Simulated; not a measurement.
A user runs the unnamed code on LuZn12 (I4/mmm, 13 atoms in the cell) and asks whether the run is sound. The aim is a self-consistent single point with DFT, PBEsol, plane waves, default PAW files made with PBE.

Input as run:

Input for the unnamed code:
```yaml
# LuZn12
crystal:
  lattice:
    - [-4.382925, 4.382925, 2.523045]
    - [4.382925, -4.382925, 2.523045]
    - [4.382925, 4.382925, -2.523045]
  atoms:
    - { symbol: Lu, position: [0.000000, 0.000000, 0.000000] }
    - { symbol: Zn, position: [0.000000, 0.000000, 0.500000] }
    - { symbol: Zn, position: [0.000000, 0.500000, 0.000000] }
    - { symbol: Zn, position: [0.500000, 0.500000, 0.500000] }
    - { symbol: Zn, position: [0.500000, 0.000000, 0.000000] }
    - { symbol: Zn, position: [0.353820, 0.000000, 0.353820] }
    - { symbol: Zn, position: [0.646180, 0.000000, 0.646180] }
    - { symbol: Zn, position: [0.000000, 0.646180, 0.646180] }
    - { symbol: Zn, position: [0.000000, 0.353820, 0.353820] }
    - { symbol: Zn, position: [0.284890, 0.500000, 0.784890] }
    - { symbol: Zn, position: [0.715110, 0.500000, 0.215110] }
    - { symbol: Zn, position: [0.500000, 0.715110, 0.215110] }
    - { symbol: Zn, position: [0.500000, 0.284890, 0.784890] }
basis:
  ecutwfc: 125.0 eV
kpoints:
  mp_grid: { grid: [4, 4, 4] }
hamiltonian:
  xc: pbesol
  pseudopotentials: { kind: paw }
scf:
  occupations: { method: gaussian, width: 0.1 eV }
output:
  forces: true
  eigenvalues: true
  stress: true
```

Output, abridged:

```
WARN basis.ecutwfc = 125 eV is below the records' recommended cutoff, and the density's cutoff is lower with it unless basis.ecutrho_ratio is high enough to …
   [... lines left out ...]
Pseudopotential: Zn, paw, valence charge 12
Crystal: 13 atoms, lattice volume = 193.871 Å³
Basis set: ecut = 125 eV, 581 PW (Γ), exchange–correlation on 50×50×50 points (8 copies of the dense FFT grid, shifted against one another)
Bands: 102, of which v1, the nominal top of the filled ones, is band 85 counted from 1 (84 counted from 0)
Symmetry: 16 space group operations
Space group: I4/mmm (ITA 139), of the structure as read, at distance tolerance 5.8e-5 Å
k-points: 13 of 64
PAW frozen core: Lu, regenerated for the run's functional, and the local potential with it
PAW frozen core: Zn, regenerated for the run's functional, and the local potential with it
Initial density: superposition of atomic densities (neutral atoms: chi_scale 0, normalization atom), corrected by the library's trained network
Initial wavefunctions: pseudopotential atomic-orbital guess
Eigensolver: davidson
Functional: x = pbesol(κ = 0.804, μ = 0.12345679012345678), c = pbesol(β = 0.046)
SCF iter   1: F=—  HF=-53412.342847 eV  |F-HF|=—  |Δ(HF+E_count)|=         —  Δρ=6.87e-1  dr2=4.72e2  ethr=1.77e-3  ⟨swp⟩=5.8  Hψ=4879  notcnv=0  defer=17
all-band conjugate gradients solve this SCF's bands
preconditioner: auto → LDOS
SCF iter   2: F=—  HF=-53164.220136 eV  |F-HF|=—  |Δ(HF+E_count)|=    2.48e2  Δρ=4.00e-1  dr2=2.81e2  ethr=1.77e-3  ⟨swp⟩=5.5  Hψ=4381  notcnv=0  defer=136
   [... lines left out ...]
SCF iter  11: F=—  HF=-53043.820909 eV  |F-HF|=—  |Δ(HF+E_count)|=   1.17e-2  Δρ=3.93e-5  dr2=3.11e-6  ethr=8.38e-9  ⟨swp⟩=2.5  Hψ=2420  notcnv=0  defer=116
SCF iter  12: F=—  HF=-53043.820908 eV  |F-HF|=—  |Δ(HF+E_count)|=   3.09e-7  Δρ=1.62e-5  dr2=3.74e-7  ethr=1.84e-9  ⟨swp⟩=2.0  Hψ=1331  notcnv=0  defer=116
SCF iter  13: F=-53043.820908 eV  HF=-53043.820908 eV  |F-HF|=1.92e-8  |Δ(HF+E_count)|=   4.45e-8  Δρ=6.05e-6  dr2=6.90e-8  ethr=5.92e-11  ⟨swp⟩=9.5  Hψ=5191  notcnv=0
SCF 1 converged in 13 iterations: F = -53043.820908 eV  dr2 = 6.90e-8
Free energy (F): -53043.820908 eV
Internal energy: -53043.813162 eV  (E = F + TS)
E sigma→0 (E₀):  -53043.817035 eV
Entropy (-TS):   -0.007746 eV (-0.596 meV/atom)
Fermi energy:    11.665461 eV
--- Forces (eV/Å), atoms counted from 1 ---
  atom   1  Lu    -0.00000000     0.00000000    -0.00000000
  atom   2  Zn     0.00000000     0.00000000     0.00000000
  atom   3  Zn    -0.00000000    -0.00000000     0.00000000
  atom   4  Zn     0.00000000     0.00000000    -0.00000000
  atom   5  Zn     0.00000000    -0.00000000     0.00000000
  atom   6  Zn     0.00000000     6.44801088     0.00000000
  atom   7  Zn     0.00000000    -6.44801088     0.00000000
   [... lines left out ...]
  atom  13  Zn     1.56270989     0.00000000     0.00000000
--- Stress (GPa, compression-positive) ---
       -3.859406       0.000000       0.000000
        0.000000      -3.859406       0.000000
        0.000000       0.000000      17.417847
  P = ⅓ Tr σ = 3.2330 GPa (32.330 kbar)
  The stress holds the Pulay correction. Without it, at fixed plane waves, as pw.x and ABINIT print it: P = -2220.6597 GPa
```

**Question.** Is this run sound? If not, what is wrong?

**Answer.** The run is not sound. The fault is a basis or grid far too coarse for these potentials. The error of an incomplete plane-wave basis or grid does not cancel at such settings. To fix it, restore the cutoff that the potentials need and check convergence. The run converged in 13 iterations without an error; against the sound input the free energy rises by 72.4 eV/atom, the pressure goes from -1.34 to 3.23 GPa and the largest force goes from 0.030 to 6.448 eV/Å. At a fixed set of plane waves, without the program's Pulay estimate, the pressure is -2220.66 GPa against -1.44 GPa.

The sound input it was made from differs as follows (other fixes are possible):
```diff
-basis:
-  ecutwfc: 125.0 eV
```

With that input, the run converged in 9 iterations: free energy E − TS (on the zero of these files) -53984.4437 eV; Fermi level (on the code's own zero) 12.67 eV; pressure -1.34 GPa; largest force (vector length) 0.030 eV/Å (DFT, PBEsol, plane waves, default PAW files made with PBE).

On the sound input: the starting cell comes from a database of computed structures (which also holds hypothetical and non-ambient phases and stackings), without a prior relaxation at this level. Spin-orbit coupling is off. The unnamed code's pressure includes its estimate of the finite-basis (Pulay) stress.
